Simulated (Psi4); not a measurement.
C3H8O, charge -1, doublet, at the geometry of the source list (a state made from the parent by changing its charge; the spin is typed, not shown lowest) (a gas-phase anion, which may not be bound at this level); CCSD(T)/STO-3G (Psi4).

Psi4 was given this input:
```
memory 2 GB

molecule {
-1 2
C    -1.07710000    0.68590000   -0.08530000
C    -0.00730000   -0.39510000   -0.24390000
C     1.37640000    0.13750000    0.10950000
O    -0.25900000   -1.49660000    0.61110000
H    -0.85500000    1.52940000   -0.73240000
H    -1.10320000    1.02880000    0.94600000
H    -2.05950000    0.29720000   -0.34890000
H    -0.00380000   -0.74310000   -1.29220000
H     1.38300000    0.47170000    1.14290000
H     2.11220000   -0.65280000   -0.00230000
H     1.63880000    0.96700000   -0.54030000
H    -1.14540000   -1.83010000    0.43590000
}

set {
  basis sto-3g
  reference uhf
  freeze_core true
  mp2_type conv
  scf_type pk
  puream true
  d_convergence 1e-8
}

energy('ccsd(t)')
print_variables()
```

Task: Predict the main parts of the log of this Psi4 run.

Result: 
```
   => Loading Basis Set <=

    Name: STO-3G
    Role: ORBITAL
    Keyword: BASIS

         ---------------------------------------------------------
                                   SCF
               by Justin Turney, Rob Parrish, Andy Simmonett
                          and Daniel G. A. Smith
                              UHF Reference
         ---------------------------------------------------------

  ==> Geometry <==

    Molecular point group: c1
    Full point group: C1

    Geometry (in Angstrom), charge = -1, multiplicity = 2:

       Center              X                  Y                   Z               Mass
    ------------   -----------------  -----------------  -----------------  -----------------
         C           -1.065913384447     0.980982660994    -0.197587869431    12.000000000000
         C            0.003886615553    -0.100017339006    -0.356187869431    12.000000000000
         C            1.387586615553     0.432582660994    -0.002787869431    12.000000000000
         O           -0.247813384447    -1.201517339006     0.498812130569    15.994914619570
         H           -0.843813384447     1.824482660994    -0.844687869431     1.007825032230
         H           -1.092013384447     1.323882660994     0.833712130569     1.007825032230
         H           -2.048313384447     0.592282660994    -0.461187869431     1.007825032230
         H            0.007386615553    -0.448017339006    -1.404487869431     1.007825032230
         H            1.394186615553     0.766782660994     1.030612130569     1.007825032230
         H            2.123386615553    -0.357717339006    -0.114587869431     1.007825032230
         H            1.649986615553     1.262082660994    -0.652587869431     1.007825032230
         H           -1.134213384447    -1.535017339006     0.323612130569     1.007825032230

  Running in c1 symmetry.

  Rotational constants: A =      0.28889  B =      0.27105  C =      0.15984 [cm^-1]
  Rotational constants: A =   8660.81539  B =   8125.88993  C =   4791.80887 [MHz]
  Nuclear repulsion =  135.092941730270951

  Charge       = -1
  Multiplicity = 2
  Electrons    = 35
  Nalpha       = 18
  Nbeta        = 17

  ==> Algorithm <==

  SCF Algorithm Type is PK.
  DIIS enabled.
  MOM disabled.
  Fractional occupation disabled.
  Guess Type is SAD.
  Energy threshold   = 1.00e-08
  Density threshold  = 1.00e-08
  Integral threshold = 1.00e-12

  ==> Primary Basis <==

  Basis Set: STO-3G
    Blend: STO-3G
    Number of shells: 20
    Number of basis functions: 28
    Number of Cartesian functions: 28
    Spherical Harmonics?: true
    Max angular momentum: 1

  ==> Integral Setup <==

  Using in-core PK algorithm.
   Calculation information:
      Number of atoms:                  12
      Number of AO shells:              20
      Number of primitives:             60
      Number of atomic orbitals:        28
      Number of basis functions:        28

      Integral cutoff                 1.00e-12
      Number of threads:                 1

  Performing in-core PK
  Using 165242 doubles for integral storage.
  We computed 21518 shell quartets total.
  Whereas there are 22155 unique shell quartets.

  ==> DiskJK: Disk-Based J/K Matrices <==

    J tasked:                  Yes
    K tasked:                  Yes
    wK tasked:                  No
    Schwarz Cutoff:          1E-12

  Minimum eigenvalue in the overlap matrix is 2.0471624932E-01.
  Reciprocal condition number of the overlap matrix is 8.1111503913E-02.
    Using symmetric orthogonalization.

  ==> Pre-Iterations <==

  SCF Guess: Superposition of Atomic Densities via on-the-fly atomic UHF (no occupation information).

   -------------------------
    Irrep   Nso     Nmo
   -------------------------
     A         28      28
   -------------------------
    Total      28      28
   -------------------------

  ==> Iterations <==

                        Total Energy        Delta E     RMS |[F,P]|

[...]
  @UHF Final Energy:  -190.19643547690873
    Total Energy =                       -190.1964354769087322
[...]
              9   0        -0.0076922112
             10   6        -0.0074152508
             12   8         0.0073842818
             11   1         0.0065475930
              8   2         0.0062371259
             10   2         0.0061531008
              3   7         0.0060652436
              9   2         0.0058196445

    Largest TIJAB Amplitudes:
     13  10   9   4        -0.0190324514
     13   8   9   1        -0.0123260425
     13  11   4   1        -0.0121783024
     13   9   9   8        -0.0113456039
     13  10   4   1        -0.0104328902
     13  10   9   7        -0.0098967739
     13  10   9   2         0.0096195203
     13  10   6   3        -0.0093024020
     13   8   2   1         0.0091361492
     13  10   7   6        -0.0089951934

    Largest Tijab Amplitudes:
     11   8  10   9         0.0117107583
     11  10  10   9        -0.0085875179
     12  10  10   8        -0.0075685258
     10   8  10   9        -0.0073167319
     12  11   9   8         0.0069695094
     11   9  10   8         0.0066412594
      9   3   8   7         0.0059821230
     10   9   9   8        -0.0052883302
     12  11   8   1        -0.0052664421
     11  10  10   1        -0.0050249117

    Largest TIjAb Amplitudes:
      7   7   3   4         0.0327450917
     13  11   9  10         0.0298566238
      9   9   8   8        -0.0276499195
     13   8   9   6        -0.0233121379
      9   9   0   0        -0.0217759190
      8  10   9  10         0.0215354767
     11  11   9  10        -0.0198630997
     13  11   4  10        -0.0192643911
     10  10   9  10        -0.0189510612
      7   7   5   5        -0.0186656604

    SCF energy       (wfn)                    = -190.196435476908732
    Reference energy (file100)                = -190.196435476909187

    Opposite-spin MP2 correlation energy      =   -0.160963337405895
    Same-spin MP2 correlation energy          =   -0.022652296861231
    Singles MP2 correlation energy            =   -0.000000000000000
    MP2 correlation energy                    =   -0.183615634267126
      * MP2 total energy                      = -190.380051111176300

    Opposite-spin CCSD correlation energy     =   -0.224800350231951
    Same-spin CCSD correlation energy         =   -0.022176136505875
    Singles CCSD correlation energy           =    0.000000000000000
    CCSD correlation energy                   =   -0.246976486737826
      * CCSD total energy                     = -190.443411963647009

            **************************
            *                        *
            *        CCTRIPLES       *
            *                        *
            **************************

    Wave function   =    CCSD_T
    Reference wfn   =      UHF

    Nuclear Rep. energy (wfn)                =  135.092941730270951
    SCF energy          (wfn)                = -190.196435476908732
    Reference energy    (file100)            = -190.196435476909187
    CCSD energy         (file100)            =   -0.246976486737826
    Total CCSD energy   (file100)            = -190.443411963647009

    Number of ijk index combinations:
    Spin Case AAA:                                 364
    Spin Case BBB:                                 286
    Spin Case AAB:                                1183
    Spin Case ABB:                                1092
    AAA (T) energy                             =   -0.000091092968458
    BBB (T) energy                             =   -0.000031230563352
    AAB (T) energy                             =   -0.001425675011272
    ABB (T) energy                             =   -0.001497272779651
    (T) energy                                   =   -0.003045271322733
      * CCSD(T) total energy                     = -190.446457234969756

  Variable Map:
  ----------------------------------------------------------------------------
[...]
  Array Variable Map:
  ----------------------------------------------------------------------------
[...]
[...]
```
